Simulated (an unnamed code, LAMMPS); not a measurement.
**A faulty run on glassy 57SiO2-27Al2O3-16BaO (mol %) (149 atoms)**

Program: the unnamed code. The cell: 25 Si, 24 Al, 7 Ba and 93 O.

File input.yaml:

```yaml
crystal:
  lattice:
    - [12.514, 0.0, 0.0]
    - [0.0, 12.514, 0.0]
    - [0.0, 0.0, 12.514]
  atoms:
    - { symbol: Si, position: [0.13922, 0.48765, 0.59244] }
    - { symbol: Si, position: [0.63636, 0.05642, 0.9722] }
    - { symbol: Si, position: [0.7583, 0.4223, 0.84748] }
    - { symbol: Si, position: [0.36987, 0.23867, 0.54512] }
    - { symbol: Si, position: [0.77563, 0.75472, 0.15499] }
    - { symbol: Si, position: [0.58658, 0.90471, 0.16986] }
    - { symbol: Si, position: [0.79088, 0.57333, 0.33049] }
    - { symbol: Si, position: [0.43089, 0.38703, 0.85768] }
    - { symbol: Si, position: [0.86486, 0.59286, 0.9703] }
    - { symbol: Si, position: [0.97738, 0.05968, 0.92841] }
    - { symbol: Si, position: [0.2105, 0.55646, 0.02337] }
    - { symbol: Si, position: [0.65084, 0.00541, 0.40128] }
    - { symbol: Si, position: [0.00357, 0.07022, 0.50962] }
    - { symbol: Si, position: [0.07765, 0.34693, 0.29122] }
    - { symbol: Si, position: [0.13985, 0.5926, 0.26212] }
    - { symbol: Si, position: [0.22677, 0.08967, 0.96768] }
    - { symbol: Si, position: [0.25403, 0.92789, 0.42663] }
    - { symbol: Si, position: [0.69229, 0.28662, 0.0425] }
    [... 125 atom lines left out ...]
    - { symbol: O, position: [0.78122, 0.27702, 0.35854] }
    - { symbol: O, position: [0.32082, 0.6156, 0.99688] }
    - { symbol: O, position: [0.96371, 0.17336, 0.85705] }
    - { symbol: O, position: [0.77441, 0.95322, 0.69517] }
    - { symbol: O, position: [0.99266, 0.28845, 0.02504] }
    - { symbol: O, position: [0.51646, 0.44049, 0.76767] }
kpoints:
  mp_grid: { grid: [1, 1, 1] }
hamiltonian:
  xc: pbe
scf:
  occupations: { method: fixed }
  eigensolver: { kind: { support_functions: { accuracy: normal } } }
  max_iter: 50
output:
  forces: true
```

Launch:

```sh
$ dft run input.yaml --threads 4 --pin off --max-ram 8192MiB --backend cpu --events-out ev --progress --plain --runs-dir out
```

What it wrote:

```text
Error: YAML parse error: error: line 162 column 47: unknown variant `normal`, expected one of low, medium, high
   --> <input>:162:47
    |
160 | scf:
161 |   occupations: { method: fixed }
162 |   eigensolver: { kind: { support_functions: { accuracy: normal } } }
    |                                               ^ unknown variant `normal`, expected one of low, medium, high
163 |   max_iter: 50
164 | output:
    |
```

It took 0.03 s on 4 threads of Arm Neoverse V1, shared host; peak memory 0.022 GiB.

What is at fault here, and what would mend it?

An unknown accuracy word: support_functions.accuracy = "normal".

The fix is to type low, medium or high.

The program refused it before any cycle.

[Logs are printed without paths, hosts, clocks, repeated set-up lines and the standing remarks that a program may print on its own settings, such as how far it seeks lower states.]

[Hosts, paths, dates, database ids (printed as entryN), source tags and the programs' standing remarks are cut or masked in the printed files.]
